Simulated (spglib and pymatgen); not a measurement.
**Ce(FeP3)4: one structure**

```xyz
17
Lattice="-3.8757 3.8757 3.8757 3.8757 -3.8757 3.8757 3.8757 3.8757 -3.8757" Properties=species:S:1:pos:R:3 pbc="T T T"
Ce     0.0000     0.0000     0.0000
Fe    -1.9379     1.9379     1.9379
Fe     1.9379    -1.9379     1.9379
Fe     1.9379     1.9379     1.9379
Fe     1.9379     1.9379    -1.9379
P      5.0265     0.0000     1.1696
P     -1.1507     3.8757     2.7061
P      2.7250     0.0000     1.1696
P      1.1507     3.8757     2.7061
P      1.1696     5.0265     0.0000
P      2.7061    -1.1507     3.8757
P      1.1696     2.7250     0.0000
P      2.7061     1.1507     3.8757
P      0.0000     1.1696     5.0265
P      3.8757     2.7061    -1.1507
P      0.0000     1.1696     2.7250
P      3.8757     2.7061     1.1507
```

### Question
What is the symmetry of this crystal? Give space group, standard cell and sites.

### Answer
Cubic, point group m-3, Pearson symbol cI34; the primitive cell holds 17 atoms. Sites, in one of the equivalent choices of origin:

Space group Im-3 (No. 204); a = b = c = 7.7515 Å, α = β = γ = 90.00°

```tsv
atom	site	symmetry	x	y	z
Ce	2a	m-3.	0.0000	0.0000	0.0000
Fe	8c	.-3.	0.2500	0.2500	0.2500
P	24g	m..	0.0000	0.1509	0.3516
```

Structure: Materials Project mp-16272, relaxed with DFT. By spglib and pymatgen, symprec 0.01 Å.
